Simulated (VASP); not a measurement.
# A VASP study of TlRu (vdW-DF-cx): structure first, properties next, part 2 of 2

What structure does TlRu take at this level, and what are its properties? The cell is invented: other elements were put on sites of a known structure type. It may not be a known or stable phase.

VASP 6.6.1; vdW-DF-cx; plane waves and PAW (Tl_d, Ru_pv); invented cell.

Still holding for the runs below: This run has no spin polarisation. Its electron count is odd, so without a moment it is a metal by construction. The k-mesh is coarse for a metal.

So far. Step 6 (Density of states (vdW-DF-cx)): The finer mesh and the other smearing move the Fermi level by +0.03 eV from the 8×8×5 run, a small shift, which tests the Fermi level alone. Of the states within 0.3 eV of the Fermi level, the largest shares in the PAW spheres are Ru d 81 %. The rest lies in smaller channels or between the spheres. The relaxed cell has a = 3.076, c = 4.329 Å (conventional setting).

## 9. Field gradients at the nuclei (vdW-DF-cx)

Field gradients probe how far the charge around each nucleus departs from cubic symmetry; LASPH keeps the non-spherical terms inside the spheres.

Contents of INCAR:

```
SYSTEM = TlRu
PREC = Accurate
ENCUT = 400
EDIFF = 1E-07
NELM = 100
ISMEAR = 1
SIGMA = 0.2
LREAL = .FALSE.
ALGO = Normal
GGA = CX
AGGAC = 0
LUSE_VDW = .TRUE.
LASPH = .TRUE.
LORBIT = 11
LWAVE = .FALSE.
LCHARG = .FALSE.
LEFG = .TRUE.
```

Contents of POSCAR:

```
TlRu
1.0
    3.0760099703      0.0000000000      0.0000000000
   -1.5380049852      2.6639027780      0.0000000000
    0.0000000000      0.0000000000      4.3294129684
Tl Ru
1 1
Direct
    0.0000000000      0.0000000000      0.5000000000
    0.6666666700      0.3333333300      0.0000000000
```

Contents of KPOINTS:

```
Automatic mesh
0
Gamma
8 8 5
0 0 0
```

PAW data sets: Tl_d and Ru_pv (PBE family, release 64).

Run with:

```
$ mpirun -np 1 vasp_std
```

Wall time 22 s (1 MPI rank of Intel Xeon Platinum 8488C (Sapphire Rapids), shared host); peak memory 0.25 GiB.

This step gave:

* SCF cycles: 13
* pressure: -0.01298 GPa

Electric field gradients, by row:

```csv
atom,Vxx (V/Å²),Vyy (V/Å²),Vzz (V/Å²),asymmetry
Tl1,190.6,190.6,-381.2,0
Ru2,29.28,29.27,-58.55,0
```

The largest gradient, -381.21 V/Å², sits on Tl1; the stable nuclei of Tl have no quadrupole moment in their ground state, so NMR and NQR don't see it.

## 10. Band structure (vdW-DF-cx), changed input

The mesh alone shows little of the dispersion and can miss band extrema, so KPOINTS_OPT adds a path through the symmetry points after the self-consistent cycle. Some settings are moved from the usual, to see what they do.

INCAR, as its differences from that of step 9:

```diff
@@ -3,3 +3,3 @@
 ENCUT = 400
-EDIFF = 1E-07
+EDIFF = 1E-06
 NELM = 100
@@ -16,2 +16,2 @@
 LCHARG = .FALSE.
-LEFG = .TRUE.
+NELMDL = -12
```

POSCAR is that of step 9.

KPOINTS is that of step 9.

Contents of KPOINTS_OPT:

```
Line mode
16
Line-mode
Reciprocal
  0.00000000   0.00000000   0.00000000 GAMMA
  0.50000000   0.00000000   0.00000000 M

  0.50000000   0.00000000   0.00000000 M
  0.33333333   0.33333333   0.00000000 K

  0.33333333   0.33333333   0.00000000 K
  0.00000000   0.00000000   0.00000000 GAMMA

  0.00000000   0.00000000   0.00000000 GAMMA
  0.00000000   0.00000000   0.50000000 A

  0.00000000   0.00000000   0.50000000 A
  0.50000000   0.00000000   0.50000000 L

  0.50000000   0.00000000   0.50000000 L
  0.33333333   0.33333333   0.50000000 H

  0.33333333   0.33333333   0.50000000 H
  0.00000000   0.00000000   0.50000000 A

  0.50000000   0.00000000   0.50000000 L
  0.50000000   0.00000000   0.00000000 M

  0.33333333   0.33333333   0.00000000 K
  0.33333333   0.33333333   0.50000000 H
```

Run with:

```
$ mpirun -np 1 vasp_std
```

The job ended after 48 s (1 MPI rank; peak memory 0.26 GiB).

NELMDL acts on the way to self-consistency or on speed; a fully converged result doesn't depend on them, though slow mixing can meet EDIFF with the stress still off.

Numbers from this step:

```yaml
scf_cycles: 19
pressure: -0.03290 GPa
```

The electronic bands at the labelled points (eV, zero at the Fermi level; # counts the bands kept):

```csv
point,#2,#3,#4,#5,#6,#7
Γ,-2.99,-1.47,-1.47,-0.71,-0.09,-0.09
0.53 of the way,-2.49,-2.43,-1.63,-0.37,-0.15,3.61
M,-4.13,-2.89,-2.40,-0.19,0.86,2.20
0.47 of the way,-3.69,-2.71,-2.15,-0.56,0.57,1.98
K,-2.60,-2.44,-2.24,-1.01,0.28,1.10
0.47 of the way,-2.49,-2.29,-1.83,-0.33,0.00,4.07
Γ,-2.99,-1.47,-1.47,-0.71,-0.09,-0.09
0.53 of the way,-4.30,-1.78,-1.36,-1.36,-0.11,-0.11
A,-5.73,-2.02,-1.24,-1.24,-0.15,-0.15
0.47 of the way,-4.23,-1.88,-1.18,-0.62,-0.55,-0.41
L,-3.45,-2.85,-1.08,-0.79,0.70,0.88
0.53 of the way,-2.97,-2.94,-1.12,-0.55,-0.31,2.32
H,-3.16,-2.45,-1.57,-0.38,0.25,2.43
0.53 of the way,-3.80,-1.97,-1.16,-0.91,-0.53,0.02
A,-5.73,-2.02,-1.24,-1.24,-0.15,-0.15
jump to L,-3.45,-2.85,-1.08,-0.79,0.70,0.88
0.47 of the way,-4.28,-2.71,-1.24,-0.72,0.87,0.95
M,-4.13,-2.89,-2.40,-0.19,0.86,2.20
jump to K,-2.60,-2.44,-2.24,-1.01,0.28,1.10
0.53 of the way,-2.76,-2.42,-1.81,-1.45,1.19,1.75
H,-3.16,-2.45,-1.57,-0.38,0.25,2.43
```

Of the projections kept (Tl, Ru), the largest for each band there; the rest of the weight can lie on other orbitals:

```csv
point,#2,#3,#4,#5,#6,#7
Γ,Ru 0.92,Ru 0.99,Ru 0.99,Tl 0.70,Ru 0.99,Ru 0.99
M,Tl 0.74,Ru 0.83,Ru 0.89,Ru 0.95,Ru 1.00,Ru 0.88
K,Ru 0.61,Ru 0.85,Ru 0.77,Ru 0.90,Ru 0.79,Ru 0.57
Γ,Ru 0.92,Ru 0.99,Ru 0.99,Tl 0.70,Ru 0.99,Ru 0.99
A,Ru 0.67,Ru 0.94,Ru 0.98,Ru 0.98,Ru 0.97,Ru 0.97
L,Ru 0.92,Tl 0.86,Ru 0.93,Ru 0.88,Ru 0.74,Ru 1.00
```

Against the sound run “Bands along the symmetry lines (vdW-DF-cx)”, the energy at zero smearing moves by +0.0 meV an atom, the pressure by +0.00 GPa and the Fermi level by +0.00 eV.

## 11. Outcome

```
relaxed volume                            : 17.74 Å³/atom
relaxed conventional cell a, b, c         : 3.076, 3.076, 4.329 Å; angles 90.0, 90.0, 120.0°
space group after relaxing, within 0.02 Å : P-6m2 (No. 187)
band gap                                  : none, a metal
DOS at the Fermi level                    : 1.51 states/eV/cell
highest zone-centre mode                  : 223 cm⁻¹
shallowest level of the frozen cores      : Tl1 5p, 71.6 eV deep
largest field gradient Vzz                : -381.21 V/Å² on Tl1
```

With vdW-DF-cx, TlRu relaxes to 17.74 Å³/atom in space group P-6m2 (held by the symmetry of the run) and comes out as a metal. Bands along the symmetry lines (vdW-DF-cx): Of the bands kept, 2 cross the Fermi level on this path. Vibrations at Γ (vdW-DF-cx): The highest mode in this list at Γ, 222.6 cm⁻¹, has its largest share on Ru (67 % of the kinetic energy). Band structure (vdW-DF-cx), changed input: Of the bands kept, 2 cross the Fermi level on this path. Spin-orbit coupling is left out, and with elements this heavy it would split and shift bands near the Fermi level. The k-sampling is coarse for a metal, so the Fermi level, pressures and the shape of the cell carry errors. With an odd electron count and no spin the cell is a metal by construction. Modes at Γ alone can't show that the crystal is stable at other wave vectors. No search among competing phases was made. All values are for a static lattice at zero temperature.

[Lines on the potential files, build, host, timing and source positions are cut from VASP's logs without a mark.]

[Logs are printed without paths, hosts, clocks, repeated set-up lines and the standing remarks that a program may print on its own settings, such as how far it seeks lower states.]

[Hosts, paths, dates, database ids (printed as entryN), source tags and the programs' standing remarks are cut or masked in the printed files.]

[A measured line is paired with the nearest computed mode of its activity, which favours agreement.]

[In band tables of VASP the shares of atoms and orbitals are scaled to a sum of 1 inside the atoms' spheres.]
